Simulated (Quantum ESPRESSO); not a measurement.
Field gradients of Ca2H3Br from a PBE PAW density (pw.x of a modified build of Quantum ESPRESSO, JTH datasets) with the all-electron reconstruction of Petrilli and co-workers, 30 Ha, k-mesh 7×7×4 through Γ:

```
CELL_PARAMETERS angstrom
      3.94197     0.00000     0.00000
     -1.97098     3.41385     0.00000
      0.00000     0.00000     6.71646
ATOMIC_POSITIONS crystal
  Ca 0.66667 0.33333 0.18588
  Ca 0.33333 0.66667 0.81412
  H  0.66667 0.33333 0.84999
  H  0.33333 0.66667 0.15001
  H  0.00000 0.00000 0.00000
  Br 0.00000 0.00000 0.50000
```
The cell was made here from a computed Materials Project entry: strained by -2 % along the unique axis and by +1 % across it, atoms relaxed (PBE without dispersion, pw.x of Quantum ESPRESSO, symmetry kept). The parent is Ca2H3Br in P-3m1; whether this form has been observed was not checked. Stability against distortions was not tested.

Vzz is the sum of three terms, each taken along its main axis: the smooth valence density, the ions (nucleus and frozen core) with the augmentation charges of all other spheres, and the all-electron minus smooth density in the atom's own sphere. The split hangs on the datasets.  Cores are frozen. Against all-electron runs on small test molecules, this scheme's |Vzz| missed by −5 % on Br. Ca had no test against all-electron runs.

```json
[
 {"site": "Ca (atoms 1, 2)", "smooth valence density": "0.001", "ions and other spheres": "0.005", "own sphere": "(withheld)", "Vzz (a.u.)": "(withheld)"},
 {"site": "Br (atom 6)", "smooth valence density": "-0.056", "ions and other spheres": "0.066", "own sphere": "(withheld)", "Vzz (a.u.)": "(withheld)"}
]
```

Question: What belongs in the gaps?

Answer: 
- Ca (atoms 1, 2), own sphere: 0.130
- Ca (atoms 1, 2), Vzz (a.u.): 0.136
- Br (atom 6), own sphere: 0.391
- Br (atom 6), Vzz (a.u.): 0.401
